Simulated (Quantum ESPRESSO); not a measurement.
Worked example: self-consistent single point of the (001) slab of Na (cut from a parent of space group no. 229; 4 atoms in the cell) in Quantum ESPRESSO.

Method: PBE, GBRV 1.5 ultrasoft (PBE) pseudopotentials (plane waves; Quantum ESPRESSO).

The change in words: vacuum of 4 angstrom (first run: 10 Å). Reference geometry:
```
CELL_PARAMETERS angstrom
      4.29432     0.00000     0.00000
      0.00000     4.29432     0.00000
      0.00000     0.00000    16.31210
ATOMIC_POSITIONS crystal
  Na 0.00000 0.00000 0.43550
  Na 0.50000 0.50000 0.30652
  Na 0.00000 0.00000 0.69348
  Na 0.50000 0.50000 0.56449
```

Reference input (self-consistent single point, DFT, PBE, plane waves, GBRV 1.5 ultrasoft (PBE) pseudopotentials): ecutwfc = 40 Ry; ecutrho = 200 Ry; occupations = smearing; smearing = fermi-dirac; degauss = 0.0099958 Ry; mixing_mode = local-TF; potentials = {Na: na_pbe_v1.5.uspp.F.UPF}; K_POINTS = automatic 6 6 1 0 0 0; conv_thr = 1e-09 Ry; mixing_beta = 0.4. This run's input differs from it in these lines:

```diff
@@ -28,8 +28,8 @@
    0.000000000     8.115079243     0.000000000
-   0.000000000     0.000000000    30.825401518
+   0.000000000     0.000000000    19.487040990
 ATOMIC_POSITIONS {crystal}
-Na    0.000000000    0.000000000    0.435505000
-Na    0.500000000    0.500000000    0.306521000
-Na    0.000000000    0.000000000    0.693479000
-Na    0.500000000    0.500000000    0.564495000
+Na    0.000000000    0.000000000    0.397979000
+Na    0.500000000    0.500000000    0.193947000
+Na    0.000000000    0.000000000    0.806053000
+Na    0.500000000    0.500000000    0.602021000
 K_POINTS {automatic}
```

Log, with long lists cut:

```
     Self-consistent Calculation

     iteration #  1     ecut=    40.00 Ry     beta= 0.40

     Threshold (ethr) on eigenvalues was too large:
     Diagonalizing with lowered threshold

     total energy              =    -381.36424565 Ry
     estimated scf accuracy    <       0.03814113 Ry

     iteration #  2     ecut=    40.00 Ry     beta= 0.40

     total energy              =    -381.35866250 Ry
     estimated scf accuracy    <       0.02029010 Ry

     iteration #  3     ecut=    40.00 Ry     beta= 0.40

     total energy              =    -381.36129379 Ry
     estimated scf accuracy    <       0.00044467 Ry

   [... 8 blocks of this kind left out ...]

     iteration # 12     ecut=    40.00 Ry     beta= 0.40

     total energy              =    -381.36133584 Ry
     estimated scf accuracy    <          2.1E-09 Ry

     iteration # 13     ecut=    40.00 Ry     beta= 0.40
     End of self-consistent calculation

     the Fermi energy is     0.6033 ev

!    total energy              =    -381.36133584 Ry
     estimated scf accuracy    <          5.5E-10 Ry
     smearing contrib. (-TS)   =      -0.00954541 Ry
     internal energy E=F+TS    =    -381.35179043 Ry

     convergence has been achieved in  13 iterations

     Forces acting on atoms (cartesian axes, Ry/au):

     atom    1 type  1   force =     0.00000000    0.00000000    0.00090433
     atom    2 type  1   force =     0.00000000    0.00000000   -0.00532271
     atom    3 type  1   force =     0.00000000    0.00000000    0.00532271
     atom    4 type  1   force =     0.00000000    0.00000000   -0.00090433

     Total force =     0.007635     Total SCF correction =     0.000069

          total   stress  (Ry/bohr**3)                   (kbar)     P=       -6.57
  -0.00007009   0.00000000   0.00000000          -10.31        0.00        0.00
   0.00000000  -0.00007009   0.00000000            0.00      -10.31        0.00
   0.00000000   0.00000000   0.00000616            0.00        0.00        0.91

   JOB DONE.
```

The run converged in 13 iterations. Against the reference run the free energy falls by 40.9 meV/atom and the largest force goes from 0.023 to 0.137 eV/Å.

The starting cell comes from a database of computed structures (which also holds hypothetical and non-ambient phases and stackings), without a prior relaxation at this level. The slab is cut from that crystal, and its faces are unrelaxed. Its lattice was rescaled in the plane by a random factor within 2.5 % of one.
